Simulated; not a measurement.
## (KCl)1(SrS)2 [001] superlattice, started as rocksalt type: phonons and vibrational spectra

How does (KCl)1(SrS)2 [001] superlattice, started as rocksalt type vibrate, and is this structure a minimum?

Main program and level: unnamed code; DFT PBEsol, scalar-relativistic, plane waves, PAW.

The structure was built from a prototype and need not be the compound's stable phase.

### 1. Set-up

Symmetry: I4/mmm, No. 139, tetragonal system. Conventional cell: a = 4.320 Å, b = 4.320 Å, c = 18.330 Å, α = 90.00°, β = 90.00°, γ = 90.00°. Cl has 2 Sr at 3.05 Å and 4 K at 3.06 Å nearest. Nearest to K lie 2 S at 3.05 Å and 4 Cl at 3.06 Å. S has 1 K at 3.05 Å and 5 Sr at 3.06 Å nearest. Sr has 1 Cl at 3.05 Å and 5 S at 3.06 Å nearest. Farther neighbours and most contacts between anions are not listed.

### 2. Bringing the structure to rest

Harmonic phonons are second derivatives at a point where the forces vanish, and they are wanted at zero stress, so atoms and cell are relaxed first.

input.yaml

```yaml
crystal:
  lattice:
    - [3.055, 3.055, 0.0]
    - [-3.055, 3.055, 0.0]
    - [3.055, 0.0, 9.165]
  atoms:
    - { symbol: Cl, position: [0.5, 0.5, 0.0] }
    - { symbol: K, position: [0.0, 0.0, 0.0] }
    - { symbol: S, position: [0.833333, 0.166667, 0.333333] }
    - { symbol: S, position: [0.166667, 0.833333, 0.666667] }
    - { symbol: Sr, position: [0.333333, 0.666667, 0.333333] }
    - { symbol: Sr, position: [0.666667, 0.333333, 0.666667] }
kpoints:
  mp_grid: { grid: [6, 6, 6] }
hamiltonian:
  xc: pbesol
scf:
  occupations: { method: gaussian, width: 0.02 }
output:
  forces: true
  stress: true
  eigenvalues: true
  write_density: true
  write_potential: true
  elf: true
  volumetric_format: npy
relax:
  adjacent_minimum: "off"
  f_tol: 0.005
  max_steps: 80
  cell: { stress_tol: 0.05 }
```

Run with:

```
$ dft run input.yaml --threads 8 --pin off --max-ram 14336MiB --backend cpu --events-out ev --progress --plain --runs-dir out
```

Numbers of over 12 decimals in the logs are rounded to 6 here.

The log of the run:

```text
Warning: the atoms were moved onto the symmetric positions of the space group found under crystal.symmetry.tolerance 1.0e-5 (fractional; no operation is sought that the atoms, as they stand in a round, miss by more than twice it, and no atom is moved by as much as it), and the run uses the moved positions. Before a round's move an operation carried an atom to 6.11e-6 Å from where it should land, the largest such dist [...]
Engine: dft, aarch64-unknown-linux-gnu
Pseudopotentials: kind: paw
Pseudopotential: Cl, paw, valence charge 7, recommended cutoff 420 eV (normal), Cl.paw
Pseudopotential: K, paw, valence charge 9, recommended cutoff 420 eV (normal), K.paw
Pseudopotential: S, paw, valence charge 6, recommended cutoff 420 eV (normal), S.paw
Pseudopotential: Sr, paw, valence charge 10, recommended cutoff 420 eV (normal), Sr.paw
Functional definition: PBEsol
  exchange = pbesol_x
  correlation = pbesol_c
Crystal: 6 atoms, lattice volume = 171.074 Å³
Basis set: ecut = 420 eV, 3359 PW (Γ), exchange–correlation on 60×60×144 points (8 copies of the dense FFT grid, shifted against one another)
Bands: 30, of which v1, the nominal top of the filled ones, is band 24 counted from 1 (23 counted from 0)
Symmetry: 16 space group operations
Space group: I4/mmm (ITA 139), of the structure as read, at distance tolerance 5.6e-5 Å
k-points: 30 of 216
Non-local potential: Cl, projectors of the file, l = 0: 2, l = 1: 2, l = 2: 2
Non-local potential: K, projectors of the file, l = 0: 3, l = 1: 2, l = 2: 2
Non-local potential: S, projectors of the file, l = 0: 2, l = 1: 2, l = 2: 2
Non-local potential: Sr, projectors of the file, l = 0: 3, l = 1: 2, l = 2: 2
PAW form: soft (Blöchl's): semilocal exchange-correlation on the pseudo side does not see the compensation charge
PAW frozen core: Cl, regenerated for the run's functional, and the local potential with it (the file was generated under x = pbe(κ = 0.804, μ = 0.219515), c = pbe(β = 0.066725))
PAW frozen core: K, regenerated for the run's functional, and the local potential with it (the file was generated under x = pbe(κ = 0.804, μ = 0.219515), c = pbe(β = 0.066725))
PAW frozen core: S, regenerated for the run's functional, and the local potential with it (the file was generated under x = pbe(κ = 0.804, μ = 0.219515), c = pbe(β = 0.066725))
PAW frozen core: Sr, regenerated for the run's functional, and the local potential with it (the file was generated under x = pbe(κ = 0.804, μ = 0.219515), c = pbe(β = 0.066725))
PAW one-centre angular grid: Cl, 110 points (default); XC on 64 Gauss nodes
PAW one-centre angular grid: K, 110 points (default); XC on 64 Gauss nodes
PAW one-centre angular grid: S, 110 points (default); XC on 64 Gauss nodes
PAW one-centre angular grid: Sr, 110 points (default); XC on 64 Gauss nodes
Initial density: superposition of atomic densities (neutral atoms: chi_scale 0, normalization atom), corrected by the library's trained network
Initial wavefunctions: pseudopotential atomic-orbital guess
Functional: x = pbesol(κ = 0.804, μ = 0.123457), c = pbesol(β = 0.046)
SCF iter   1: F=—  HF=-11343.373809 eV  |F-HF|=—  |Δ(HF+E_count)|=         —  Δρ=4.10e-3  dr2=5.29e-2  ethr=1.77e-3  ⟨swp⟩=13.6  Hψ=5746  notcnv=0
preconditioner: auto → Resta (q_TF=auto, 2.208 Å⁻¹)  ε∞=2.9  [insulator: Δε(μ)=2.602 eV  Ē_g=13.492 eV  σ=0.020 eV  W_gap=1.00  n_scr=34 (ndim 8)  ℏωp=18.4 eV  f_vac=0.011  D(μ)=0.00/eV (n_scr^D=0)  ε∞_Penn≈2.9]
SCF iter   2: F=—  HF=-11343.360992 eV  |F-HF|=—  |Δ(HF+E_count)|=   1.28e-2  Δρ=1.34e-3  dr2=4.31e-3  ethr=1.10e-4  ⟨swp⟩=3.0  Hψ=1660  notcnv=0  defer=41
SCF iter   3: F=—  HF=-11343.360405 eV  |F-HF|=—  |Δ(HF+E_count)|=   5.87e-4  Δρ=4.91e-4  dr2=3.99e-4  ethr=8.97e-6  ⟨swp⟩=2.1  Hψ=1189  notcnv=0  defer=42
SCF iter   4: F=—  HF=-11343.360505 eV  |F-HF|=—  |Δ(HF+E_count)|=   1.00e-4  Δρ=6.27e-5  dr2=8.78e-6  ethr=8.32e-7  ⟨swp⟩=2.9  Hψ=1493  notcnv=0  defer=42
SCF iter   5: F=—  HF=-11343.360581 eV  |F-HF|=—  |Δ(HF+E_count)|=   7.56e-5  Δρ=1.91e-5  dr2=7.92e-7  ethr=1.83e-8  ⟨swp⟩=2.8  Hψ=1546  notcnv=0  defer=42
SCF iter   6: F=-11343.360582 eV  HF=-11343.360582 eV  |F-HF|=2.08e-8  |Δ(HF+E_count)|=   9.36e-7  Δρ=5.11e-6  dr2=9.78e-8  ethr=2.08e-10  ⟨swp⟩=17.0  Hψ=7938  notcnv=0
SCF 1 converged in 6 iterations: F = -11343.360582 eV  dr2 = 9.78e-8
  greatest PAW one-centre occupation: 0.987 electrons in one spin orbital (limit 2), on the K atom at site 1 (counted from 0), in its partial waves of l = 0
relax step   1: F+E_penalty+E_count = -11343.36058178 eV  Δ(F+E_penalty+E_count) = +0.000e0 eV  max|allowed force component| = 3.065e-1 eV/Å  Δτ_max = 0.0000 Å  P = -1.730 GPa  Ω = 171.074 Å³  (6 SCF iters, dr2 threshold 1.00e-7 eV, accepted)
Crystal: 6 atoms, lattice volume = 161.736 Å³
Basis set: ecut = 420 eV, 3115 PW (Γ), exchange–correlation on 60×60×144 points (8 copies of the dense FFT grid, shifted against one another)
Initial density: handed on by an earlier stage of this run
Initial wavefunctions: those handed on with the density
iter 1 solved again at ethr=4.09e-4 eV; its pass at ethr=3.10e-3 eV (dr2=1.96e-1 eV) is discarded
SCF iter   1: F=—  HF=-11343.474335 eV  |F-HF|=—  |Δ(HF+E_count)|=         —  Δρ=5.05e-3  dr2=2.10e-1  ethr=4.09e-4  ⟨swp⟩=1.3  Hψ=5562  notcnv=0
preconditioner: auto → Resta (q_TF=auto, 2.228 Å⁻¹)  ε∞=2.9  [insulator: Δε(μ)=2.534 eV  Ē_g=13.580 eV  σ=0.020 eV  W_gap=1.00  n_scr=34 (ndim 8)  ℏωp=18.9 eV  f_vac=0.004  D(μ)=0.00/eV (n_scr^D=0)  ε∞_Penn≈2.9]
SCF iter   2: F=—  HF=-11343.424269 eV  |F-HF|=—  |Δ(HF+E_count)|=   5.01e-2  Δρ=1.92e-3  dr2=1.59e-2  ethr=4.09e-4  ⟨swp⟩=3.2  Hψ=1456  notcnv=0  defer=1
SCF iter   3: F=—  HF=-11343.420937 eV  |F-HF|=—  |Δ(HF+E_count)|=   3.33e-3  Δρ=7.75e-4  dr2=9.78e-4  ethr=3.32e-5  ⟨swp⟩=3.2  Hψ=1978  notcnv=0  defer=43
SCF iter   4: F=—  HF=-11343.420859 eV  |F-HF|=—  |Δ(HF+E_count)|=   7.84e-5  Δρ=1.51e-4  dr2=5.94e-5  ethr=2.04e-6  ⟨swp⟩=2.0  Hψ=1459  notcnv=0  defer=43
SCF iter   5: F=—  HF=-11343.420882 eV  |F-HF|=—  |Δ(HF+E_count)|=   2.36e-5  Δρ=4.81e-5  dr2=4.00e-6  ethr=1.24e-7  ⟨swp⟩=2.0  Hψ=1483  notcnv=0  defer=43
SCF iter   6: F=-11343.420886 eV  HF=-11343.420886 eV  |F-HF|=2.68e-8  |Δ(HF+E_count)|=   3.53e-6  Δρ=1.42e-5  dr2=5.17e-7  ethr=1.25e-9  ⟨swp⟩=17.9  Hψ=8435  notcnv=0
SCF 2 converged in 6 iterations: F = -11343.420886 eV  dr2 = 5.17e-7
relax step   2: F+E_penalty+E_count = -11343.42088577 eV  Δ(F+E_penalty+E_count) = -6.030e-2 eV  max|allowed force component| = 2.370e-1 eV/Å  Δτ_max = 0.0839 Å  P = +0.921 GPa  Ω = 161.736 Å³  energy of the carried Pulay correction = +1.143e-4 eV  (6 SCF iters, dr2 threshold 6.00e-7 eV, accepted)
Crystal: 6 atoms, lattice volume = 164.907 Å³
Basis set: ecut = 420 eV, 3199 PW (Γ), exchange–correlation on 60×60×144 points (8 copies of the dense FFT grid, shifted against one another)
iter 1 solved again at ethr=1.00e-4 eV; its pass at ethr=3.10e-3 eV (dr2=4.80e-2 eV) is discarded
SCF iter   1: F=—  HF=-11343.447910 eV  |F-HF|=—  |Δ(HF+E_count)|=         —  Δρ=2.60e-3  dr2=4.58e-2  ethr=1.00e-4  ⟨swp⟩=2.1  Hψ=5447  notcnv=0
preconditioner: auto → Resta (q_TF=auto, 2.221 Å⁻¹)  ε∞=2.9  [insulator: Δε(μ)=2.622 eV  Ē_g=13.588 eV  σ=0.020 eV  W_gap=1.00  n_scr=34 (ndim 8)  ℏωp=18.7 eV  f_vac=0.007  D(μ)=0.00/eV (n_scr^D=0)  ε∞_Penn≈2.9]
SCF iter   2: F=—  HF=-11343.436656 eV  |F-HF|=—  |Δ(HF+E_count)|=   1.13e-2  Δρ=8.77e-4  dr2=2.56e-3  ethr=9.55e-5  ⟨swp⟩=3.2  Hψ=1474  notcnv=0  defer=1
SCF iter   3: F=—  HF=-11343.436174 eV  |F-HF|=—  |Δ(HF+E_count)|=   4.82e-4  Δρ=3.53e-4  dr2=1.55e-4  ethr=5.32e-6  ⟨swp⟩=2.5  Hψ=1666  notcnv=0  defer=1
SCF iter   4: F=—  HF=-11343.436190 eV  |F-HF|=—  |Δ(HF+E_count)|=   1.61e-5  Δρ=8.23e-5  dr2=1.55e-5  ethr=3.22e-7  ⟨swp⟩=2.0  Hψ=1622  notcnv=0  defer=1
SCF iter   5: F=—  HF=-11343.436187 eV  |F-HF|=—  |Δ(HF+E_count)|=   3.32e-6  Δρ=2.53e-5  dr2=1.34e-6  ethr=3.23e-8  ⟨swp⟩=2.0  Hψ=1269  notcnv=0  defer=1
SCF iter   6: F=-11343.436187 eV  HF=-11343.436188 eV  |F-HF|=1.17e-7  |Δ(HF+E_count)|=   3.99e-7  Δρ=8.87e-6  dr2=1.67e-7  ethr=1.25e-9  ⟨swp⟩=13.2  Hψ=7985  notcnv=0
SCF 3 converged in 6 iterations: F = -11343.436187 eV  dr2 = 1.67e-7
relax step   3: F+E_penalty+E_count = -11343.43618740 eV  Δ(F+E_penalty+E_count) = -1.530e-2 eV  max|allowed force component| = 8.864e-2 eV/Å  Δτ_max = 0.0425 Å  P = -0.119 GPa  Ω = 164.907 Å³  energy of the carried Pulay correction = +7.480e-5 eV  (6 SCF iters, dr2 threshold 6.00e-7 eV, accepted)
[...]
relax step   4: F+E_penalty+E_count = -11343.43782153 eV  Δ(F+E_penalty+E_count) = -1.634e-3 eV  max|allowed force component| = 2.098e-2 eV/Å  Δτ_max = 0.0152 Å  P = -0.030 GPa  Ω = 164.677 Å³  energy of the carried Pulay correction = +7.764e-5 eV  (5 SCF iters, dr2 threshold 4.91e-7 eV, accepted)
[...]
relax step   5: F+E_penalty+E_count = -11343.43794070 eV  Δ(F+E_penalty+E_count) = -1.192e-4 eV  max|allowed force component| = 2.582e-3 eV/Å  Δτ_max = 0.0035 Å  P = +0.005 GPa  Ω = 164.569 Å³  energy of the carried Pulay correction = +7.898e-5 eV  (4 SCF iters, dr2 threshold 2.75e-8 eV, accepted)
Initial wavefunctions: pseudopotential atomic-orbital guess (no wavefunctions were taken with the density)
iter 1 solved again at ethr=3.00e-7 eV; its pass at ethr=3.10e-3 eV (dr2=1.44e-4 eV) is discarded
SCF iter   1: F=—  HF=-11343.437835 eV  |F-HF|=—  |Δ(HF+E_count)|=         —  Δρ=1.04e-5  dr2=3.54e-8  ethr=3.00e-7  ⟨swp⟩=3.7  Hψ=8484  notcnv=0
eigensolver tolerance schedule: the retry pair's looser diagonalisation over-reported the residual by 4072.90 of it (diagonalisation noise at 0.65 of the residual, at the tolerance the schedule requests for it); recorded, not acted on — ethr = c·dr2/N_el stays at c = 1.0e-1
preconditioner: auto → Resta (q_TF=auto, 2.222 Å⁻¹)  ε∞=2.9  [insulator: Δε(μ)=2.615 eV  Ē_g=13.584 eV  σ=0.020 eV  W_gap=1.00  n_scr=34 (ndim 8)  ℏωp=18.8 eV  f_vac=0.007  D(μ)=0.00/eV (n_scr^D=0)  ε∞_Penn≈2.9]
SCF iter   2: F=—  HF=-11343.437867 eV  |F-HF|=—  |Δ(HF+E_count)|=   3.21e-5  Δρ=5.43e-6  dr2=1.15e-8  ethr=7.37e-11  ⟨swp⟩=3.6  Hψ=2353  notcnv=0
SCF iter   3: F=—  HF=-11343.437867 eV  |F-HF|=—  |Δ(HF+E_count)|=   2.58e-8  Δρ=9.40e-7  dr2=2.26e-9  ethr=2.40e-11  ⟨swp⟩=2.0  Hψ=1579  notcnv=0
SCF iter   4: F=—  HF=-11343.437867 eV  |F-HF|=—  |Δ(HF+E_count)|=  1.58e-10  Δρ=3.64e-7  dr2=2.95e-10  ethr=4.72e-12  ⟨swp⟩=2.0  Hψ=1080  notcnv=0
SCF iter   5: F=-11343.437867 eV  HF=-11343.437867 eV  |F-HF|=0.00e0  |Δ(HF+E_count)|=  6.00e-11  Δρ=9.69e-8  dr2=1.71e-11  ethr=1.00e-12  ⟨swp⟩=8.1  Hψ=5163  notcnv=0
SCF 6 converged in 5 iterations: F = -11343.437867 eV  dr2 = 1.71e-11
relax step   6: F+E_penalty+E_count = -11343.43786702 eV  Δ(F+E_penalty+E_count) = +7.368e-5 eV  max|allowed force component| = 2.570e-3 eV/Å  Δτ_max = 0.0000 Å  P = +0.005 GPa  Ω = 164.569 Å³  stress off target by 2.97e-2 GPa  SCF on the basis re-selected at this cell (its energy is not comparable with the rows above)  (5 SCF iters)
basis re-selected at this cell: Δ(F+E_penalty+E_count) = +7.368e-5 eV, ΔP = +0.000 GPa vs the last step (what re-selecting the basis moved, of the pressure what is left beyond the Pulay correction that the steps carried, after the strain that the cell walked since its last selection, with what the two solves' SCF thresholds leave and, on support functions, any second-order correction that the steps lacked; it is no m [...]
SCF converged after 5 iterations
Free energy (F): -11343.437867 eV
Harris-Foulkes:  -11343.437867 eV  (|F-HF|=0.00e0)
Internal energy: -11343.437867 eV  (E = F + TS)
E sigma→0 (E₀):  -11343.437867 eV
Fermi energy:    6.335296 eV
--- Per-component energies (eV) ---
  E_band       = -308.109139
  E_kinetic    = 1122.157391
  E_local      = -2291.069201  (includes V_loc(G=0)·N_el)
  E_nonlocal   = 506.089415
  E_hartree    = 630.876657
  E_xc         = -778.120051
  E_vxc        = -786.932640  (∫ρ·V_xc dr)
  E_paw        = -7861.092747  (= ΣΔE_a)
  E_vpaw       = -120.107482  (= ΣTr[D̂ρ^β])
  E_aug_tail   = 0.000090  (compensation charges beyond the density's cutoff)
  E_ewald      = -2672.858332
  E_core_change = 0.578911  (= ΣΔE_core)
  E_smearing   = -0.000000  (= −TS)
  E_closure    = 0.000000  (closes the sum)
  Σ components = -11343.437867   (vs F -11343.437867, Δ=0.00e0)
--- Forces (eV/Å), atoms counted from 1 ---
  atom   1  Cl    -0.00000000    -0.00000000     0.00000000
  atom   2  K     -0.00000000     0.00000000     0.00000000
  atom   3  S     -0.00000000    -0.00000000     0.00256958
  atom   4  S      0.00000000    -0.00000000    -0.00256958
  atom   5  Sr    -0.00000000     0.00000000     0.00160408
  atom   6  Sr     0.00000000     0.00000000    -0.00160408
  max |Σ_I F_I| component: 2.17e-19 eV/Å
--- Stress (GPa, compression-positive) ---
       -0.007632      -0.000000      -0.000000
       -0.000000      -0.007632       0.000000
       -0.000000       0.000000       0.029733
  P = ⅓ Tr σ = 0.0048 GPa (0.048 kbar)
--- Band table (eV; the first three rows and the last of 30) ---
  k-point 0: bands = [... 20 lower, 4.7394, 4.7394, 5.0278, 5.0278, 7.7219, 8.3986, 8.5020, 9.8196, ... 2 higher]
  k-point 1: bands = [... 20 lower, 4.7437, 4.7437, 5.0194, 5.0194, 7.6994, 8.5589, 8.5730, 9.9052, ... 2 higher]
  k-point 2: bands = [... 20 lower, 4.7531, 4.7531, 5.0016, 5.0016, 7.6601, 8.6761, 8.9649, 9.7679, ... 2 higher]
  k-point 29: bands = [... 20 lower, 4.2976, 4.3403, 4.3904, 4.4997, 7.9482, 8.2387, 9.8367, 10.4924, ... 2 higher]
--- Relaxed structure (5 steps of the walk, 5 accepted, 1 SCFs on fresh bases) ---
  F+E_penalty+E_count = -11343.43786702 eV   max|allowed force component| = 2.570e-3 eV/Å   (the final SCF, on the basis selected at the relaxed cell)
  cell:  # Å, volume = 164.5689 Å³
    - [2.999234, 2.999234, 0.0]
    - [-2.999234, 2.999234, 0.0]
    - [2.999234, 0, 9.147385]
  atoms:
    - { symbol: Cl, position: [0.500000, 0.500000, 1.0252502813101697e-19] }
    - { symbol: K, position: [0, 0, 1.0252502813101697e-19] }
    - { symbol: S, position: [0.830332, 0.169668, 0.339337] }
    - { symbol: S, position: [0.169668, 0.830332, 0.660663] }
    - { symbol: Sr, position: [0.330293, 0.669707, 0.339413] }
    - { symbol: Sr, position: [0.669707, 0.330293, 0.660587] }
```

Wall time 59 s (8 threads of Arm Neoverse N1, shared host); peak memory 0.68 GiB; 2.4 min of CPU time.

Relaxation path:

```csv
step,energy less that of the first step (eV),largest force component (eV/Å),pressure (GPa),volume (Å³)
1,0.0000,0.3065,-1.73,171.07
2,-0.0603,0.2370,0.92,161.74
3,-0.0756,0.0886,-0.12,164.91
4,-0.0772,0.0210,-0.03,164.68
5,-0.0774,0.0026,0.00,164.57
6*,-0.0773,0.0026,0.00,164.57
```

Relaxation steps marked * repeat the geometry before them on a plane-wave basis chosen anew for their cell, so energy and pressure can jump there.

The run keeps the 16 symmetry operations that it works with, so distortions that break them were not tested.

| conventional cell, symmetrised | before | after | change |
| --- | --- | --- | --- |
| a (Å) | 4.320 | 4.242 | -1.8 % |
| b (Å) | 4.320 | 4.242 | -1.8 % |
| c (Å) | 18.330 | 18.295 | -0.2 % |
| volume (Å³/atom) | 28.51 | 27.43 | -3.8 % |

The atoms that moved most (Å, as changes of fractional coordinates times the final cell):

| atom | dx | dy | dz | length |
| --- | --- | --- | --- | --- |
| Sr5 | 0.000 | 0.000 | 0.056 | 0.056 |
| Sr6 | 0.000 | 0.000 | -0.056 | 0.056 |
| S4 | 0.000 | 0.000 | -0.055 | 0.055 |
| S3 | 0.000 | 0.000 | 0.055 | 0.055 |

The relaxed structure:

```xyz
6
Lattice="2.9992 2.9992 0.0000 -2.9992 2.9992 0.0000 2.9992 0.0000 9.1474" Properties=species:S:1:pos:R:3 pbc="T T T"
Cl    0.0000    2.9992    0.0000
K     0.0000    0.0000    0.0000
S     2.9992    2.9992    3.1040
S     0.0000    2.9992    6.0433
Sr    0.0000    2.9992    3.1047
Sr    2.9992    2.9992    6.0426
```

This step gave:

- pressure: 0.004823 GPa
- gap on the k-mesh: 2.615 eV
- volume per atom: 27.43 Å³
- direct gap on mesh: 2.650 eV

Electrostatic potential energy in the ac plane of the conventional cell at fractional y = 0.000, with atoms of Cl and K and S and Sr within 0.2 Å of it. With pseudopotentials it is smooth inside the atoms' cores, unlike the true potential.

Ten even steps from '0' (-60 eV) to '9' (10 eV), each cell a mean:
```
34789999999854
99999999999999
89999999999999
54699999999854
55799999999854
99999999999999
67899999999887
00379999998610
12589999998731
88999999999998
88999999999998
23699999999842
34799999999863
99999999999999
78899999999987
01479999998620
01489999998620
88999999999988
88999999999998
54689999999754
55799999999865
99999999999999
88999999999998
23689999999753
```
Columns run along a (4.2 Å; values clipped at the 3rd and 97th percentile), rows up along c (18.3 Å), edges of the conventional cell, whose origin can differ from the input's. Atoms in or near the plane, at fractional coordinates: Cl at (0.00, 0.50), K at (0.00, 0.00), S at (0.00, 0.17), S at (0.00, 0.83), Sr at (0.00, 0.67), Sr at (0.00, 0.33).

ELF in the ac plane of the conventional cell at fractional y = 0.000, with atoms of Cl and K and S and Sr within 0.2 Å of it. It is the smooth field of the valence electrons, not physical close to the nuclei.

Values, 24 rows by 14 columns, each cell a mean:
```
0.80 0.83 0.77 0.50 0.13 0.02 0.01 0.01 0.01 0.04 0.29 0.66 0.82 0.82
0.30 0.25 0.17 0.08 0.04 0.02 0.01 0.01 0.02 0.03 0.05 0.12 0.21 0.28
0.72 0.71 0.67 0.60 0.45 0.22 0.07 0.04 0.12 0.33 0.53 0.64 0.69 0.71
0.41 0.64 0.83 0.83 0.72 0.43 0.13 0.07 0.24 0.58 0.79 0.85 0.78 0.51
0.46 0.67 0.83 0.82 0.69 0.40 0.12 0.07 0.22 0.55 0.77 0.84 0.78 0.55
0.62 0.61 0.57 0.48 0.33 0.15 0.06 0.04 0.09 0.23 0.41 0.53 0.59 0.62
0.53 0.47 0.33 0.14 0.04 0.03 0.04 0.04 0.03 0.03 0.07 0.22 0.41 0.51
0.37 0.67 0.82 0.60 0.17 0.04 0.05 0.06 0.04 0.06 0.35 0.76 0.80 0.52
0.66 0.78 0.77 0.47 0.12 0.03 0.05 0.06 0.04 0.05 0.26 0.64 0.80 0.71
0.31 0.26 0.15 0.06 0.02 0.02 0.03 0.03 0.02 0.02 0.03 0.10 0.21 0.29
0.71 0.69 0.63 0.49 0.29 0.10 0.02 0.01 0.04 0.17 0.39 0.56 0.66 0.70
0.56 0.75 0.85 0.82 0.65 0.30 0.05 0.02 0.13 0.47 0.75 0.85 0.83 0.66
0.70 0.80 0.85 0.79 0.60 0.26 0.04 0.02 0.11 0.43 0.71 0.83 0.84 0.75
0.55 0.53 0.46 0.34 0.18 0.06 0.02 0.01 0.03 0.11 0.26 0.41 0.50 0.54
0.47 0.41 0.27 0.11 0.03 0.02 0.03 0.04 0.03 0.02 0.05 0.17 0.34 0.45
0.50 0.71 0.81 0.56 0.16 0.04 0.05 0.06 0.04 0.06 0.32 0.73 0.81 0.60
0.54 0.74 0.79 0.53 0.14 0.03 0.05 0.06 0.04 0.05 0.29 0.69 0.80 0.63
0.40 0.34 0.23 0.11 0.05 0.04 0.04 0.04 0.03 0.04 0.07 0.16 0.29 0.38
0.76 0.75 0.71 0.62 0.45 0.22 0.07 0.05 0.12 0.32 0.54 0.67 0.73 0.75
0.29 0.56 0.81 0.83 0.72 0.43 0.13 0.07 0.24 0.58 0.79 0.85 0.74 0.41
0.59 0.74 0.84 0.82 0.69 0.40 0.12 0.07 0.23 0.55 0.77 0.84 0.81 0.65
0.56 0.55 0.52 0.45 0.33 0.16 0.05 0.03 0.09 0.24 0.39 0.49 0.53 0.55
0.45 0.40 0.28 0.12 0.03 0.01 0.01 0.01 0.01 0.02 0.06 0.19 0.34 0.43
0.74 0.83 0.83 0.59 0.17 0.02 0.01 0.01 0.01 0.05 0.35 0.74 0.85 0.79
```
Columns run along a (4.2 Å), rows up along c (18.3 Å), edges of the conventional cell, whose origin can differ from the input's. Atoms in or near the plane, at fractional coordinates: Cl at (0.00, 0.50), K at (0.00, 0.00), S at (0.00, 0.17), S at (0.00, 0.83), Sr at (0.00, 0.67), Sr at (0.00, 0.33).

(Continued in part 2 of 3.)

[Logs are printed without paths, hosts, clocks, repeated set-up lines and the standing remarks that a program may print on its own settings, such as how far it seeks lower states.]

[Hosts, paths, dates, database ids (printed as entryN), source tags and the programs' standing remarks are cut or masked in the printed files.]
